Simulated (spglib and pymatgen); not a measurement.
Space group Fd-3m, origin choice 1 (No. 227); a = 7.492 Å, b = 7.492 Å, c = 7.492 Å, α = 90.00°, β = 90.00°, γ = 90.00°

```
atom  site  symmetry       x       y       z
----  ----  --------  ------  ------  ------
Tm      8b      -43m  0.5000  0.5000  0.5000
Ir     16c      .-3m  0.1250  0.1250  0.1250
```

### Question
Compute the powder pattern for Cu Kα radiation (λ = 1.54184 Å).

### Answer
Simulated powder pattern, Cu Kα, λ = 1.54184 Å (kinematic, ideal powder, no thermal factors, no anomalous dispersion; the 30 strongest lines at most, above 1 %, up to 2θ = 90°):

```tsv
2θ (°)	d (Å)	I/Imax (%)	hkl
20.53	4.325	9.1	(111)
33.84	2.649	23	(220)
39.91	2.259	100	(311)
41.77	2.163	44	(222)
48.61	1.873	6.6	(400)
53.30	1.719	2.3	(331)
60.55	1.529	8.9	(422)
64.65	1.442	33	(511)+(333)
71.20	1.324	30	(440)
75.00	1.266	1.8	(531)
81.21	1.185	3.9	(620)
84.87	1.142	12	(533)
86.09	1.129	18	(622)
```

Structure: Materials Project mp-30743, relaxed with DFT. Worked out with spglib and pymatgen to 0.01 Å.
